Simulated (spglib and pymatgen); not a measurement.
V2CdO6 in Pbcn

Space group Pbcn (No. 60); a = 14.382 Å, b = 5.855 Å, c = 4.970 Å, α = β = γ = 90.00°

```
atom  site  symmetry       x       y       z
----  ----  --------  ------  ------  ------
V       8d         1  0.3325  0.1827  0.2788
Cd      4c       .2.  0.0000  0.2180  0.2500
O       8d         1  0.2462  0.3491  0.1060
O       8d         1  0.5901  0.3803  0.1132
O       8d         1  0.1063  0.4220  0.4816
```

### Question
Generate every atomic position in the conventional cell.

### Answer
36 atoms, in fractional coordinates:

```json
[
 {"atom": "V", "x": "0.1675", "y": "0.3173", "z": "0.7788"},
 {"atom": "V", "x": "0.1675", "y": "0.6827", "z": "0.2788"},
 {"atom": "V", "x": "0.3325", "y": "0.1827", "z": "0.2788"},
 {"atom": "V", "x": "0.3325", "y": "0.8173", "z": "0.7788"},
 {"atom": "V", "x": "0.6675", "y": "0.1827", "z": "0.2212"},
 {"atom": "V", "x": "0.6675", "y": "0.8173", "z": "0.7212"},
 {"atom": "V", "x": "0.8325", "y": "0.3173", "z": "0.7212"},
 {"atom": "V", "x": "0.8325", "y": "0.6827", "z": "0.2212"},
 {"atom": "Cd", "x": "0.0000", "y": "0.2180", "z": "0.2500"},
 {"atom": "Cd", "x": "0.0000", "y": "0.7820", "z": "0.7500"},
 {"atom": "Cd", "x": "0.5000", "y": "0.2820", "z": "0.7500"},
 {"atom": "Cd", "x": "0.5000", "y": "0.7180", "z": "0.2500"},
 {"atom": "O", "x": "0.2462", "y": "0.3491", "z": "0.1060"},
 {"atom": "O", "x": "0.2462", "y": "0.6509", "z": "0.6060"},
 {"atom": "O", "x": "0.2538", "y": "0.1509", "z": "0.6060"},
 {"atom": "O", "x": "0.2538", "y": "0.8491", "z": "0.1060"},
 {"atom": "O", "x": "0.7462", "y": "0.1509", "z": "0.8940"},
 {"atom": "O", "x": "0.7462", "y": "0.8491", "z": "0.3940"},
 {"atom": "O", "x": "0.7538", "y": "0.3491", "z": "0.3940"},
 {"atom": "O", "x": "0.7538", "y": "0.6509", "z": "0.8940"},
 {"atom": "O", "x": "0.0901", "y": "0.1197", "z": "0.8868"},
 {"atom": "O", "x": "0.0901", "y": "0.8803", "z": "0.3868"},
 {"atom": "O", "x": "0.4099", "y": "0.3803", "z": "0.3868"},
 {"atom": "O", "x": "0.4099", "y": "0.6197", "z": "0.8868"},
 {"atom": "O", "x": "0.5901", "y": "0.3803", "z": "0.1132"},
 {"atom": "O", "x": "0.5901", "y": "0.6197", "z": "0.6132"},
 {"atom": "O", "x": "0.9099", "y": "0.1197", "z": "0.6132"},
 {"atom": "O", "x": "0.9099", "y": "0.8803", "z": "0.1132"},
 {"atom": "O", "x": "0.1063", "y": "0.4220", "z": "0.4816"},
 {"atom": "O", "x": "0.1063", "y": "0.5780", "z": "0.9816"},
 {"atom": "O", "x": "0.3937", "y": "0.0780", "z": "0.9816"},
 {"atom": "O", "x": "0.3937", "y": "0.9220", "z": "0.4816"},
 {"atom": "O", "x": "0.6063", "y": "0.0780", "z": "0.5184"},
 {"atom": "O", "x": "0.6063", "y": "0.9220", "z": "0.0184"},
 {"atom": "O", "x": "0.8937", "y": "0.4220", "z": "0.0184"},
 {"atom": "O", "x": "0.8937", "y": "0.5780", "z": "0.5184"}
]
```

The structure is the DFT-relaxed one (GGA, GGA+U or r2SCAN) of Materials Project entry mp-556313. Worked out with spglib and pymatgen to 0.01 Å.
